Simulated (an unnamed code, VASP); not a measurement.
# GdSi2Rh2 in two plane-wave programs, part 2 of 2

Wanted: the spread between two codes on one cell, functional and k mesh.  The cell comes out of the VASP series on this material, whose earlier steps may have relaxed, scaled or displaced it; both programs get it as it stands.

VASP 6.6.1 and the unnamed code.

So far: The structure; the unnamed code: relaxation of cell and atoms, LDA, DFT+U.

### Step 3. VASP: relaxation of cell and atoms, LDA, DFT+U

Level of this step: LDA, DFT+U (Gd f 7 eV, Rh d 4 eV), spin-polarised from a ferromagnetic start; plane waves and PAW (Gd, Si, Rh_pv) (VASP).

The same cell, functional (in two slightly different forms), mesh and smearing now go to VASP, with its own data sets and cutoff.

Lines of VASP's logs that name or quote its potential files are left out.

The input, INCAR:

```
SYSTEM = GdSi2Rh2
PREC = Accurate
ENCUT = 450
EDIFF = 1E-06
NELM = 150
ISMEAR = 1
SIGMA = 0.2
LREAL = .FALSE.
ALGO = Normal
GGA = CA
NBANDS = 37
ISPIN = 2
MAGMOM = 7 0 0 0.6 0.6
LDAU = .TRUE.
LDAUTYPE = 2
LDAUL = 3 -1 2
LDAUU = 7 0 4
LDAUJ = 0 0 0
LDAUPRINT = 1
LASPH = .TRUE.
LMAXMIX = 6
AMIX = 0.2
BMIX = 1E-04
AMIX_MAG = 0.8
BMIX_MAG = 1E-04
LORBIT = 11
LWAVE = .FALSE.
LCHARG = .FALSE.
KPAR = 4
IBRION = 2
NSW = 60
ISIF = 3
EDIFFG = -0.01
```

The input, POSCAR:

```
GdSi2Rh2
1.0
   -1.9922002934      1.9922002934      4.9256153190
    1.9922002934     -1.9922002934      4.9256153190
    1.9922002934      1.9922002934     -4.9256153190
Gd Si Rh
1 2 2
Direct
    0.0000000000      0.0000000000      0.0000000000
    0.6239806994      0.6239806994      0.0000000000
    0.3760193006      0.3760193006      0.0000000000
    0.7500000000      0.2500000000      0.5000000000
    0.2500000000      0.7500000000      0.5000000000
```

The input, KPOINTS:

```
Automatic mesh
0
Gamma
7 7 7
0 0 0
```

Potentials, in the order of the species: Gd, Si and Rh_pv (PBE family, release 64).

On the command line:

```sh
> mpirun -np 4 vasp_std
```

Numbers of over 12 decimals in the logs are rounded to 6 here.

The program printed:

```text
[banner, memory and clock lines left out]
running    4 mpi-ranks, on    1 nodes
 distrk:  each k-point on    1 cores,    4 groups
 distr:  one band on    1 cores,    1 groups

 POSCAR found type information on POSCAR GdSiRh
 POSCAR found :  3 types and       5 ions
|                                                                             |
|               ----> ADVICE to this user running VASP <----                  |
|                                                                             |
|     You enforced a specific xc type in the INCAR file but a different       |
|     [... a line on the potential file left out ...]
|     I HOPE YOU KNOW WHAT YOU ARE DOING!                                     |
|                                                                             |

 LDA part: xc-table for (Slater(with rela. corr.)+CA(PZ))
 , standard interpolation
 POSCAR, INCAR and KPOINTS ok, starting setup
 FFT: planning ... GRIDC
 FFT: planning ... GRID_SOFT
 FFT: planning ... GRID
 WAVECAR not read
 entering main loop
       N       E                     dE             d eps       ncg     rms          rms(c)
DAV:   1     0.452927845589E+03    0.45293E+03   -0.24966E+04  9536   0.598E+03
DAV:   2     0.142796934469E+02   -0.43865E+03   -0.40631E+03  9248   0.858E+02
DAV:   3    -0.306053102172E+02   -0.44885E+02   -0.43056E+02  9201   0.163E+02
DAV:   4    -0.340692506949E+02   -0.34639E+01   -0.34428E+01 11510   0.326E+01
DAV:   5    -0.342460204230E+02   -0.17677E+00   -0.17648E+00 10477   0.863E+00    0.482E+01
DAV:   6    -0.385315429770E+02   -0.42855E+01   -0.71869E+00  8395   0.113E+02    0.408E+01
DAV:   7    -0.388216600064E+02   -0.29012E+00   -0.19189E+00  9952   0.272E+01    0.382E+01
DAV:   8    -0.388383329156E+02   -0.16673E-01   -0.37007E-01 10370   0.624E+00    0.281E+01
DAV:   9    -0.388545358712E+02   -0.16203E-01   -0.36001E-01  9814   0.608E+00    0.127E+01
DAV:  10    -0.388511311100E+02    0.34048E-02   -0.10439E-01  9374   0.257E+00    0.316E+00
DAV:  11    -0.388533493052E+02   -0.22182E-02   -0.13335E-02  9332   0.816E-01    0.227E+00
DAV:  12    -0.388537638620E+02   -0.41456E-03   -0.23447E-03  9929   0.505E-01    0.167E+00
DAV:  13    -0.388537891226E+02   -0.25261E-04   -0.28326E-03  8888   0.749E-01    0.390E-01
DAV:  14    -0.388538221693E+02   -0.33047E-04   -0.48897E-04 10674   0.229E-01    0.134E-01
DAV:  15    -0.388538073003E+02    0.14869E-04   -0.17211E-04  8712   0.977E-02    0.770E-02
DAV:  16    -0.388538157960E+02   -0.84956E-05   -0.23885E-05  9144   0.347E-02    0.386E-02
DAV:  17    -0.388538190182E+02   -0.32222E-05   -0.37911E-06  7205   0.222E-02    0.212E-02
DAV:  18    -0.388538213329E+02   -0.23148E-05   -0.38969E-06  6136   0.150E-02    0.108E-02
DAV:  19    -0.388538222303E+02   -0.89735E-06   -0.89947E-07  4892   0.935E-03
   1 F= -.38853822E+02 E0= -.38852406E+02  d E =-.388538E+02  mag=     7.2448
[...]
2 F= -.38853822E+02 E0= -.38852409E+02  d E =-.379023E-07  mag=     7.2435
[...]
3 F= -.38853841E+02 E0= -.38852426E+02  d E =-.190275E-04  mag=     7.2442
[...]
4 F= -.38853841E+02 E0= -.38852426E+02  d E =-.191475E-04  mag=     7.2442
 curvature:  -0.22 expect dE=-0.117E-04 dE for cont linesearch -0.274E-05
 ZBRENT: bisectioning
 opt :   0.2184  next Energy=   -38.853857 (dE=-0.351E-04)
 bond charge predicted
       N       E                     dE             d eps       ncg     rms          rms(c)
DAV:   1    -0.388539462742E+02   -0.10413E-03   -0.14073E-03  8955   0.598E-01    0.352E-01
DAV:   2    -0.388538554026E+02    0.90872E-04   -0.34084E-04  8476   0.165E-01    0.144E-01
DAV:   3    -0.388538414441E+02    0.13958E-04   -0.47278E-05  9909   0.157E-01    0.998E-02
DAV:   4    -0.388538392584E+02    0.21857E-05   -0.52066E-06  8607   0.301E-02    0.644E-02
DAV:   5    -0.388538374428E+02    0.18157E-05   -0.11712E-06  4846   0.263E-02    0.322E-02
DAV:   6    -0.388538356738E+02    0.17690E-05   -0.47005E-06  8181   0.424E-02    0.691E-02
DAV:   7    -0.388538353509E+02    0.32289E-06   -0.35598E-06  6509   0.223E-02
   5 F= -.38853835E+02 E0= -.38852420E+02  d E =-.131206E-04  mag=     7.2445
 curvature:  -1.27 expect dE=-0.206E-04 dE for cont linesearch -0.115E-04
 trial: gam=-0.13474 g(F)=  0.904E-05 g(S)=  0.718E-05 ort = 0.272E-04 (trialstep = 0.844E+00)
 search vector abs. value=  0.104E-04
 reached required accuracy - stopping structural energy minimisation
```

Hardware: 4 MPI ranks of Intel Xeon Platinum 8259CL at 2.50GHz (Skylake/Cascade Lake), shared host.

Parts of OUTCAR (step 3):

```text
ion  position               nearest neighbor table
   1  0.000  0.000  0.000-   2 3.07   3 3.07   2 3.07   3 3.07   2 3.07   3 3.07   3 3.07   2 3.07
                             5 3.17   5 3.17   4 3.17   4 3.17   4 3.17   5 3.17   5 3.17   4 3.17
   2  0.624  0.624  0.000-   5 2.35   4 2.35   4 2.35   5 2.35   3 2.44   1 3.07   1 3.07   1 3.07
                             1 3.07
   3  0.376  0.376  0.000-   4 2.35   5 2.35   5 2.35   4 2.35   2 2.44   1 3.07   1 3.07   1 3.07
                             1 3.07
   4  0.750  0.250  0.500-   3 2.35   2 2.35   3 2.35   2 2.35   5 2.82   5 2.82   5 2.82   5 2.82
                             1 3.17   1 3.17   1 3.17   1 3.17
   5  0.250  0.750  0.500-   3 2.35   2 2.35   3 2.35   2 2.35   4 2.82   4 2.82   4 2.82   4 2.82
                             1 3.17   1 3.17   1 3.17   1 3.17

  LATTYP: Found a body centered tetragonal cell.
 ALAT       =     3.9844005868
 C/A-ratio  =     2.4724498512

 Subroutine GETGRP returns: Found 16 space group operations
 (whereof 16 operations were pure point group operations)

The static configuration has the point symmetry D_4h.

 Found     40 irreducible k-points:

   k-points           NKPTS =     40   k-points in BZ     NKDIM =     40   number of bands    NBANDS=     37

   dimension x,y,z NGX =    40 NGY =   40 NGZ =   40
   dimension x,y,z NGXF=    80 NGYF=   80 NGZF=   80

   ENCUT  =  450.0 eV  33.07 Ry    5.75 a.u.   9.81  9.81  9.81*2*pi/ulx,y,z

   NELECT =      56.0000    total number of electrons

 k-points in reciprocal lattice and weights: Automatic mesh
   0.00000000  0.00000000  0.00000000       0.003
   0.14285714  0.00000000  0.00000000       0.023
   0.28571429  0.00000000  0.00000000       0.023
   0.42857143  0.00000000 -0.00000000       0.023
   0.14285714  0.14285714  0.00000000       0.023
   0.28571429  0.14285714  0.00000000       0.047
   0.42857143  0.14285714  0.00000000       0.047
  -0.42857143  0.14285714  0.00000000       0.047
  -0.28571429  0.14285714  0.00000000       0.047
[...]
-0.42857143  0.42857143  0.42857143       0.012
  -0.42857143 -0.42857143  0.42857143       0.006

atom =   1  type =  1  l = 3

 onsite density matrix

spin component  1

  0.9902  0.0000  0.0002 -0.0000  0.0000  0.0000  0.0000
  0.0000  0.9905 -0.0000 -0.0000 -0.0000 -0.0000 -0.0000
  0.0002 -0.0000  0.9908 -0.0000 -0.0000  0.0000  0.0000
 -0.0000 -0.0000 -0.0000  0.9911 -0.0000  0.0000 -0.0000
  0.0000 -0.0000 -0.0000 -0.0000  0.9908 -0.0000 -0.0002
  0.0000 -0.0000  0.0000  0.0000 -0.0000  0.9910 -0.0000
  0.0000 -0.0000  0.0000 -0.0000 -0.0002 -0.0000  0.9902

spin component  2

  0.0027 -0.0000 -0.0006 -0.0000 -0.0000 -0.0000  0.0000
 -0.0000  0.0030  0.0000  0.0000  0.0000  0.0000  0.0000
 -0.0006  0.0000  0.0038  0.0000 -0.0000  0.0000 -0.0000
 -0.0000  0.0000  0.0000  0.0030  0.0000 -0.0000 -0.0000
 -0.0000  0.0000 -0.0000  0.0000  0.0038  0.0000  0.0006
 -0.0000  0.0000  0.0000 -0.0000  0.0000  0.0045  0.0000
  0.0000  0.0000 -0.0000 -0.0000  0.0006  0.0000  0.0027

 occupancies and eigenvectors

  o =  0.0025  v =  0.0000  0.0000  0.0000  0.0000  0.0000  0.0000  0.0000  0.9143  0.0000  0.4051  0.0000 -0.0000  0.0000  0.0000      0.0000  0.0000  0.0000  0.0000  0.0000  0.0000  0.0000  0.0000  0.0000  0.0000  0.0000  0.0000  0.0000  0.0000
  o =  0.0025  v =  0.0000  0.0000  0.0000  0.0000  0.0000  0.0000  0.0000 -0.0000  0.0000 -0.0000  0.0000 -0.4051  0.0000  0.9143      0.0000  0.0000  0.0000  0.0000  0.0000  0.0000  0.0000  0.0000  0.0000  0.0000  0.0000  0.0000  0.0000  0.0000
[...]
o =  0.6443  v =  1.0000  0.0000  0.0000  0.0000  0.0000  0.0000  0.0000  0.0000  0.0000  0.0000      0.0000  0.0000  0.0000  0.0000  0.0000  0.0000  0.0000  0.0000  0.0000  0.0000
  o =  0.7324  v =  0.0000 -0.0000  1.0000 -0.0000  0.0000  0.0000  0.0000  0.0000  0.0000  0.0000      0.0000  0.0000  0.0000  0.0000  0.0000  0.0000  0.0000  0.0000  0.0000  0.0000
  o =  0.7363  v =  0.0000  0.0000  0.0000  0.0000  0.0000  0.0000  0.0000  1.0000 -0.0000  0.0000      0.0000  0.0000  0.0000  0.0000  0.0000  0.0000  0.0000  0.0000  0.0000  0.0000
  o =  0.7879  v =  0.0000  0.0000  0.0000  0.0000  0.0000  0.0000 -0.8998 -0.0000 -0.4364 -0.0000      0.0000  0.0000  0.0000  0.0000  0.0000  0.0000  0.0000  0.0000  0.0000  0.0000
  o =  0.7879  v =  0.0000  0.0000  0.0000  0.0000  0.0000  0.0000 -0.4364  0.0000  0.8998  0.0000      0.0000  0.0000  0.0000  0.0000  0.0000  0.0000  0.0000  0.0000  0.0000  0.0000
  o =  0.7906  v =  0.0000 -0.9073 -0.0000 -0.4204 -0.0000  0.0000  0.0000  0.0000  0.0000  0.0000      0.0000  0.0000  0.0000  0.0000  0.0000  0.0000  0.0000  0.0000  0.0000  0.0000
  o =  0.7906  v =  0.0000 -0.4204  0.0000  0.9073 -0.0000  0.0000  0.0000  0.0000  0.0000  0.0000      0.0000  0.0000  0.0000  0.0000  0.0000  0.0000  0.0000  0.0000  0.0000  0.0000
  o =  0.8240  v =  0.0000  0.0000  0.0000  0.0000  0.0000  0.0000 -0.0000 -0.0000 -0.0000  1.0000      0.0000  0.0000  0.0000  0.0000  0.0000  0.0000  0.0000  0.0000  0.0000  0.0000
  o =  0.8244  v =  0.0000 -0.0000 -0.0000 -0.0000  1.0000  0.0000  0.0000  0.0000  0.0000  0.0000      0.0000  0.0000  0.0000  0.0000  0.0000  0.0000  0.0000  0.0000  0.0000  0.0000

 average (electrostatic) potential at core
       1 -36.4446       2 -79.7526       3 -79.7526       4 -72.7655       5 -72.7655

 E-fermi :   8.8936

 spin component 1
 k-point     1 :       0.0000    0.0000    0.0000
  band No.  band energies     occupation
    ...
     28       6.8951      1.00000
     29       6.9420      1.00000
     30       7.8803      1.00000
     31       7.8803      1.00000
     32       8.0450      1.00000
     33       8.9908      0.13765
     34      11.3043     -0.00000
     35      11.3043     -0.00000
     36      11.5038     -0.00000
     37      12.8872     -0.00000

 k-point     2 :       0.1429    0.0000    0.0000
  band No.  band energies     occupation
    ...
     28       6.7372      1.00000
     29       7.0953      1.00000
     30       7.4309      1.00000
     31       7.6634      1.00000
     32       8.1330      1.00000
     33       9.3461     -0.00313
     34      10.1683     -0.00000
     35      10.9274     -0.00000
     36      13.0546      0.00000
     37      13.2514      0.00000

 k-point     3 :       0.2857    0.0000    0.0000
  band No.  band energies     occupation
    ...
     28       6.5213      1.00000
     29       6.6442      1.00000
     30       6.7895      1.00000
     31       7.3410      1.00000
     32       8.7674      0.93349
     33       9.0297      0.04720
     34      10.4757     -0.00000
     35      11.1523     -0.00000
     36      13.1021      0.00000
     37      13.6351      0.00000

 k-point     4 :       0.4286    0.0000   -0.0000
  band No.  band energies     occupation
    ...
     28       5.8351      1.00000
     29       5.8575      1.00000
     30       6.4830      1.00000
     31       7.1297      1.00000
     32       8.6064      1.03038
     33      10.1533     -0.00000
     34      11.4850     -0.00000
     35      11.5591     -0.00000
     36      12.6540     -0.00000
     37      13.2228      0.00000

 k-point     5 :       0.1429    0.1429    0.0000
  band No.  band energies     occupation
    ...
     28       6.5858      1.00000
     29       6.9198      1.00000
     30       7.3650      1.00000
     31       7.9824      1.00000
     32       8.3998      1.00133
     33       9.4545     -0.00027
     34       9.6853     -0.00000
     35      12.0366     -0.00000
     36      12.3437     -0.00000
     37      13.3232      0.00000

 k-point     6 :       0.2857    0.1429    0.0000
  band No.  band energies     occupation
    ...
     28       6.1435      1.00000
     29       6.3097      1.00000
     30       7.0040      1.00000
     31       7.9151      1.00000
     32       8.7251      1.00020
     33       9.4400     -0.00039
     34      10.2751     -0.00000
     35      11.8364     -0.00000
     36      12.6322     -0.00000
     37      13.2013      0.00000

  Total        0.0026269      0.0026269     -0.0270192      0.0000000      0.0000000      0.0000000
  in kB        0.0538377      0.0538377     -0.5537578      0.0000000      0.0000000      0.0000000
  external PRESSURE =      -0.1486941 kB  Pullay stress =       0.0000000 kB

  energy-cutoff  :      450.00
  volume of cell :       78.17
      direct lattice vectors                 reciprocal lattice vectors
    -1.992077510  1.992077510  4.924821114     0.000000000  0.250994250  0.101526530
     1.992077510 -1.992077510  4.924821114     0.250994250  0.000000000  0.101526530
     1.992077510  1.992077510 -4.924821114     0.250994250  0.250994250  0.000000000

 POSITION                                       TOTAL-FORCE (eV/Angst)
 -----------------------------------------------------------------------------------
      0.00000      0.00000      0.00000        -0.000000     -0.000000      0.000000
      0.00000      0.00000      6.14589         0.000000      0.000000     -0.009680
      0.00000      0.00000      3.70375         0.000000      0.000000      0.009680
      0.00000      1.99208      2.46241        -0.000000     -0.000000     -0.000000
      1.99208      0.00000      2.46241        -0.000000     -0.000000     -0.000000
 -----------------------------------------------------------------------------------
    total drift:                                0.000000     -0.000000     -0.000000

  FREE ENERGIE OF THE ION-ELECTRON SYSTEM (eV)
  ---------------------------------------------------
  free  energy   TOTEN  =       -38.8538353509 eV

  energy  without entropy=      -38.8495898596  energy(sigma->0) =      -38.85242019

 reached required accuracy - stopping structural energy minimisation

 total charge
# of ion       s       p       d       f       tot
--------------------------------------------------
    1        2.028   5.597   0.592   6.952  15.169
    2        0.757   0.911   0.000   0.000   1.669
    3        0.757   0.911   0.000   0.000   1.669
    4        0.389   6.356   7.492   0.000  14.237
    5        0.389   6.356   7.492   0.000  14.237
--------------------------------------------------
tot          4.321  20.132  15.576   6.952  46.980

 magnetization (x)
# of ion       s       p       d       f       tot
--------------------------------------------------
    1       -0.002  -0.061   0.093   6.906   6.936
    2       -0.004  -0.000   0.000   0.000  -0.004
    3       -0.004  -0.000   0.000   0.000  -0.004
    4       -0.002   0.001   0.011   0.000   0.010
    5       -0.002   0.001   0.011   0.000   0.010
--------------------------------------------------
tot         -0.014  -0.059   0.115   6.906   6.949

[... 6 further parts left out ...]
```

CONTCAR:

```
GdSi2Rh2
   1.00000000000000
    -1.9920775099725279    1.9920775099725279    4.9248211139597613
     1.9920775099725279   -1.9920775099725279    4.9248211139597613
     1.9920775099725279    1.9920775099725279   -4.9248211139597613
  Gd              Si              Rh
     1     2     2
Direct
     0.0000000000000000    0.0000000000000000    0.0000000000000000
     0.6239707304108667    0.6239707304108667    0.0000000000000000
     0.3760292695891334    0.3760292695891334    0.0000000000000000
     0.7500000000000000    0.2500000000000000    0.5000000000000000
     0.2500000000000000    0.7500000000000000    0.5000000000000000
```

The cell holds one magnetic atom, so no antiferromagnetic order fits into it. Experiment finds antiferromagnetic order in this phase (below 107 K, arxiv:1612.00781), so this ferromagnetic run describes another state. A U on the itinerant d states of such a compound is hard to justify; it moves the bands at the Fermi level and favours large moments. The PAW data sets were made with PBE, a small mismatch for LDA. The run keeps the 16 symmetry operations of its start, so it cannot find a distortion of lower symmetry.

### Step 4. Comparison

Known differences besides the PAW data sets themselves: U acts on the PAW sphere in VASP and on atomic orbitals in the unnamed code, so only states and trends compare; the two LDA forms differ slightly; both relaxations stop at a tolerance, which leaves soft axes loose, and VASP keeps its plane-wave basis; the data sets hold 60 valence electrons in the unnamed code (default PAW (the set named soft_2) files) and 56 in VASP; the cutoff is 420 eV in the unnamed code and 450 eV in VASP; the unnamed code makes its cores anew for this functional, VASP keeps those of its PBE data sets; the unnamed code adds a Pulay correction to the stress that steers its cell, VASP none; site moments are counted in spheres of each program's own size. Total energies have different zeros and are not compared.

The two programs side by side:

```csv
quantity,unnamed code,VASP,difference
volume (Å³),79.07,78.17,+1.14 %
"edge a after relaxation, in the typed setting (Å)",5.679,5.674,+0.09 %
total moment (μB),7.26,7.24,+0.02
moment on Gd1 (μB),7.09,6.94,+0.15
```

The walks stopped with 0.00 GPa left in the unnamed code and -0.01 GPa in VASP; each walk ends within a tolerance, so the volume difference is uncertain by about these residues over the bulk modulus, most in soft cells.

### Step 5. Outcome

```
difference in moment on Gd1 (relaxation of cell and atoms, LDA, DFT+U) : 0.15 μB
difference in volume (relaxation of cell and atoms, LDA, DFT+U)        : +1.1 %
```

In words: The difference in moment on Gd1 is 0.15 μB (relaxation of cell and atoms, LDA, DFT+U). Among the rows given in per cent, the largest difference of the relaxation of cell and atoms, LDA, DFT+U pair is in volume, +1.1 %. How closely two codes agree says nothing of how well the functional describes the real material.

[Lines on the potential files, build, host, timing and source positions are cut from VASP's logs without a mark.]

[Logs are printed without paths, hosts, clocks, repeated set-up lines and the standing remarks that a program may print on its own settings, such as how far it seeks lower states.]

[Hosts, paths, dates, database ids (printed as entryN), source tags and the programs' standing remarks are cut or masked in the printed files.]
